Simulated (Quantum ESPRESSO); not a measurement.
# Projected density of states of magnetic MnZn3

Wanted: the exchange-split electronic structure of MnZn3.

Method: PBE; plane waves with GBRV 1.5 PBE potentials, no spin-orbit coupling, in Quantum ESPRESSO 7.5.

**1. Starting point**

The structure is cubic, space group Pm-3m (No. 221). The conventional cell has a = 3.860 Å, b = 3.860 Å, c = 3.860 Å, α = 90.00°, β = 90.00°, γ = 90.00°. Nearest to Mn lie 12 Zn at 2.73 Å. Nearest to Zn lie 4 Mn at 2.73 Å and 8 Zn at 2.73 Å. Nearest to Zn lie 4 Mn at 2.73 Å and 8 Zn at 2.73 Å. Farther neighbours are not listed.

Structure file:

```cif
data_structure
_symmetry_space_group_name_H-M 'Pm-3m'
_symmetry_Int_Tables_number 221
_cell_length_a 3.8600
_cell_length_b 3.8600
_cell_length_c 3.8600
_cell_angle_alpha 90.000
_cell_angle_beta 90.000
_cell_angle_gamma 90.000
_cell_volume 57.51
loop_
_atom_site_label
_atom_site_type_symbol
_atom_site_symmetry_multiplicity
_atom_site_Wyckoff_symbol
_atom_site_fract_x
_atom_site_fract_y
_atom_site_fract_z
_atom_site_occupancy
Mn1 Mn 1 a 0.00000 0.00000 0.00000 1
Zn1 Zn 3 c 0.00000 0.50000 0.50000 1
```

The cell comes from the Crystallography Open Database.

**2. Ground-state run**

This state came out lowest in a comparison of starts that is told elsewhere.

Input file pw.in:

```
&CONTROL
  calculation = 'scf'
  prefix = 'pwscf'
  outdir = './tmp'
  pseudo_dir = './pseudo'
  disk_io = 'low'
  tprnfor = .true.
  tstress = .true.
/
&SYSTEM
  ibrav = 0
  celldm(1) = 8
  nat = 8
  ntyp = 3
  ecutwfc = 40
  ecutrho = 280
  nbnd = 95
  occupations = 'smearing'
  smearing = 'fd'
  degauss = 0.00367493
  nspin = 2
  starting_magnetization(1) = 0.2333
  starting_magnetization(2) = -0.2333
  starting_magnetization(3) = 0
/
&ELECTRONS
  conv_thr = 1.6d-08
  electron_maxstep = 150
  mixing_beta = 0.3
/
ATOMIC_SPECIES
Mn1    54.9380 mn_pbe_v1.5.uspp.F.UPF
Mn2    54.9380 mn_pbe_v1.5.uspp.F.UPF
Zn     65.3800 zn_pbe_v1.uspp.F.UPF
CELL_PARAMETERS alat
   0.9117928551319    0.0000000000000    0.0000000000000
   0.0000000000000    1.8235857102639    0.0000000000000
   0.0000000000000    0.9117928551319    0.9117928551319
ATOMIC_POSITIONS crystal
Mn1     0.0000000000    0.0000000000    0.0000000000
Mn2     0.0000000000    0.5000000000    0.0000000000
Zn      0.0000000000    0.0000000000    0.5000000000
Zn      0.0000000000    0.5000000000    0.5000000000
Zn      0.5000000000    0.7500000000    0.5000000000
Zn      0.5000000000    0.2500000000    0.5000000000
Zn      0.5000000000    0.2500000000    0.0000000000
Zn      0.5000000000    0.7500000000    0.0000000000
K_POINTS automatic
8 4 8 0 0 0
```

Run with:

```sh
> OMP_NUM_THREADS=1 mpirun -n 4 pw.x -nk 4 -in pw.in > pw.out
```

What it wrote:

```text
Program PWSCF v.7.5 starts

     Message from routine setup:
     using ibrav=0 with symmetry is DISCOURAGED, use correct ibrav instead

     K-points division:     npool     =       4
     Subspace diagonalization in iterative solution of the eigenvalue problem:

     bravais-lattice index     =            0
     lattice parameter (alat)  =       8.0000  a.u.
     unit-cell volume          =     776.2266 (a.u.)^3
     number of atoms/cell      =            8
     number of atomic types    =            3
     number of electrons       =       150.00
     number of Kohn-Sham states=           95
     kinetic-energy cutoff     =      40.0000  Ry
     charge density cutoff     =     280.0000  Ry
     scf convergence threshold =      1.6E-08
     mixing beta               =       0.3000
     number of iterations used =            8  plain     mixing
     Exchange-correlation= SLA  PW   PBE  PBE
                           (   1   4   3   4   0   0   0)

     celldm(1)=   8.000000  celldm(2)=   0.000000  celldm(3)=   0.000000
     celldm(4)=   0.000000  celldm(5)=   0.000000  celldm(6)=   0.000000

     crystal axes: (cart. coord. in units of alat)
               a(1) = (   0.911793   0.000000   0.000000 )
               a(2) = (   0.000000   1.823586   0.000000 )
               a(3) = (   0.000000   0.911793   0.911793 )

     reciprocal axes: (cart. coord. in units 2 pi/alat)
               b(1) = (  1.096740  0.000000  0.000000 )
               b(2) = (  0.000000  0.548370 -0.548370 )
               b(3) = (  0.000000  0.000000  1.096740 )

     PseudoPot. # 1 for Mn read from file:
     mn_pbe_v1.5.uspp.F.UPF
     Pseudo is Ultrasoft + core correction, Zval = 15.0

     PseudoPot. # 2 for Mn read from file:
     mn_pbe_v1.5.uspp.F.UPF
     Pseudo is Ultrasoft + core correction, Zval = 15.0

     PseudoPot. # 3 for Zn read from file:
     zn_pbe_v1.uspp.F.UPF
     Pseudo is Ultrasoft, Zval = 20.0

     atomic species   valence    mass     pseudopotential
     Mn1              15.00    54.93800     Mn( 1.00)
     Mn2              15.00    54.93800     Mn( 1.00)
     Zn               20.00    65.38000     Zn( 1.00)

     Starting magnetic structure
     atomic species   magnetization
     Mn1             0.233
     Mn2            -0.233
     Zn              0.000

     16 Sym. Ops., with inversion, found

   Cartesian axes

     site n.     atom                  positions (alat units)
         1        Mn1    tau(   1) = (   0.0000000   0.0000000   0.0000000  )
         2        Mn2    tau(   2) = (   0.0000000   0.9117929   0.0000000  )
         3        Zn     tau(   3) = (   0.0000000   0.4558964   0.4558964  )
         4        Zn     tau(   4) = (   0.0000000   1.3676893   0.4558964  )
         5        Zn     tau(   5) = (   0.4558964   1.8235857   0.4558964  )
         6        Zn     tau(   6) = (   0.4558964   0.9117929   0.4558964  )
         7        Zn     tau(   7) = (   0.4558964   0.4558964   0.0000000  )
         8        Zn     tau(   8) = (   0.4558964   1.3676893   0.0000000  )

     number of k points=    45  Fermi-Dirac smearing, width (Ry)=  0.0037
                       cart. coord. in units 2pi/alat
        k(    1) = (   0.0000000   0.0000000   0.0000000), wk =   0.0039062
        k(    2) = (   0.0000000   0.0000000   0.1370925), wk =   0.0156250
        k(    3) = (   0.0000000   0.0000000   0.2741851), wk =   0.0156250
        k(    4) = (   0.0000000   0.0000000   0.4112776), wk =   0.0156250
        k(    5) = (   0.0000000   0.0000000  -0.5483702), wk =   0.0039062
        [... 40 further k-points ...]

     Dense  grid:    61463 G-vectors     FFT dimensions: (  40,  80,  60)

     Smooth grid:    26477 G-vectors     FFT dimensions: (  30,  60,  45)

     Check: negative core charge=   -0.000030
     Generating pointlists ...
     new r_m :   0.2660 (alat units)  2.1276 (a.u.) for type    1
     new r_m :   0.2660 (alat units)  2.1276 (a.u.) for type    2
     new r_m :   0.2660 (alat units)  2.1276 (a.u.) for type    3

     Initial potential from superposition of free atoms

     starting charge     148.9990, renormalised to     150.0000
     Starting wfcs are  104 randomized atomic wfcs

     Self-consistent Calculation

     iteration #  1     ecut=    40.00 Ry     beta= 0.30
     Davidson diagonalization with overlap
     ethr =  1.00E-02,  avg # of iterations =  3.2

     total energy              =   -3190.11488408 Ry
     estimated scf accuracy    <       4.94309270 Ry

     total magnetization       =    -0.00 Bohr mag/cell
     absolute magnetization    =     5.60 Bohr mag/cell

     iteration #  2     ecut=    40.00 Ry     beta= 0.30
     Davidson diagonalization with overlap
     ethr =  3.30E-03,  avg # of iterations =  2.1

     total energy              =   -3190.79357902 Ry
     estimated scf accuracy    <       8.29451448 Ry

     total magnetization       =    -0.00 Bohr mag/cell
     absolute magnetization    =     4.88 Bohr mag/cell

     [... further iterations left out ...]

     iteration # 14     ecut=    40.00 Ry     beta= 0.30
     Davidson diagonalization with overlap
     ethr =  3.69E-11,  avg # of iterations =  2.0

     total energy              =   -3191.74829675 Ry
     estimated scf accuracy    <       0.00000002 Ry

     total magnetization       =     0.00 Bohr mag/cell
     absolute magnetization    =     7.12 Bohr mag/cell

     iteration # 15     ecut=    40.00 Ry     beta= 0.30
     Davidson diagonalization with overlap
     ethr =  1.60E-11,  avg # of iterations =  2.0

     Magnetic moment per site  (integrated on atomic sphere of radius R)
     atom   1 (R=0.266)  charge= 13.6104  magn=  3.1706
     atom   2 (R=0.266)  charge= 13.6103  magn= -3.1706
     atom   3 (R=0.266)  charge= 18.8815  magn=  0.0000
     atom   4 (R=0.266)  charge= 18.8815  magn= -0.0000
     atom   5 (R=0.266)  charge= 18.8747  magn= -0.0000
     atom   6 (R=0.266)  charge= 18.8747  magn= -0.0000
     atom   7 (R=0.266)  charge= 18.8747  magn= -0.0000
     atom   8 (R=0.266)  charge= 18.8747  magn= -0.0000

     End of self-consistent calculation

     [... lines left out ...]
     the Fermi energy is    14.4022 ev

!    total energy              =   -3191.74829677 Ry
     estimated scf accuracy    <          2.4E-09 Ry
     smearing contrib. (-TS)   =      -0.00232220 Ry
     internal energy E=F+TS    =   -3191.74597457 Ry

     The total energy is F=E-TS. E is the sum of the following terms:
     one-electron contribution =   -2335.62972799 Ry
     hartree contribution      =    1229.69470158 Ry
     xc contribution           =    -306.42122597 Ry
     ewald contribution        =   -1779.38972220 Ry

     total magnetization       =    -0.00 Bohr mag/cell
     absolute magnetization    =     7.12 Bohr mag/cell

     convergence has been achieved in  15 iterations

     Forces acting on atoms (cartesian axes, Ry/au):

     atom    1 type  1   force =     0.00000000    0.00000000    0.00000000
     atom    2 type  2   force =     0.00000000    0.00000000    0.00000000
     atom    3 type  3   force =     0.00000000    0.00000000    0.00000000
     atom    4 type  3   force =     0.00000000    0.00000000   -0.00000000
     atom    5 type  3   force =    -0.00000000    0.00000000    0.00001765
     atom    6 type  3   force =    -0.00000000    0.00000000   -0.00001765
     atom    7 type  3   force =     0.00000000    0.00001765    0.00000000
     atom    8 type  3   force =     0.00000000   -0.00001765   -0.00000000

     Total force =     0.000035     Total SCF correction =     0.000075
     SCF correction compared to forces is large: reduce conv_thr to get better values

     Computing stress (Cartesian axis) and pressure

          total   stress  (Ry/bohr**3)                   (kbar)     P=      -22.87
  -0.00012415   0.00000000   0.00000000          -18.26        0.00        0.00
   0.00000000  -0.00017116  -0.00000000            0.00      -25.18       -0.00
  -0.00000000  -0.00000000  -0.00017116           -0.00       -0.00      -25.18

=------------------------------------------------------------------------------=
   JOB DONE.
=------------------------------------------------------------------------------=
```

The job ended after 3 min (4 MPI ranks of Intel Xeon 6975P-C (Granite Rapids), shared host; peak memory 1 GiB; 12 min of CPU time).

Spin moment in the atom's sphere by atom:

```
atom  spin moment in the atom's sphere (μB)
 Mn1                                   3.17
 Mn2                                  -3.17
 Zn3                                   0.00
 Zn4                                   0.00
 Zn5                                   0.00
 Zn6                                   0.00
 Zn7                                   0.00
 Zn8                                   0.00
```

Numbers from this step:

| Item | Value |
| --- | --- |
| smearing term TS | 0.03160 eV |
| pressure | -2.287 GPa |
| magnetization | 0 μB |
| absolute magnetization | 7.118 μB |
| final state | antiferromagnetic |

(Continued in part 2 of 2.)

[Logs and program files are shortened in this print: banners, set-up blocks, solver, clock and traceback lines can be left out without a mark of their own.]

[Logs are printed without paths, hosts, clocks, repeated set-up lines and the standing remarks that a program may print on its own settings, such as how far it seeks lower states.]

[Hosts, paths, dates, database ids (printed as entryN), source tags and the programs' standing remarks are cut or masked in the printed files.]

[Where a cell is said to come from a database of computed structures, the database is the Materials Project.]
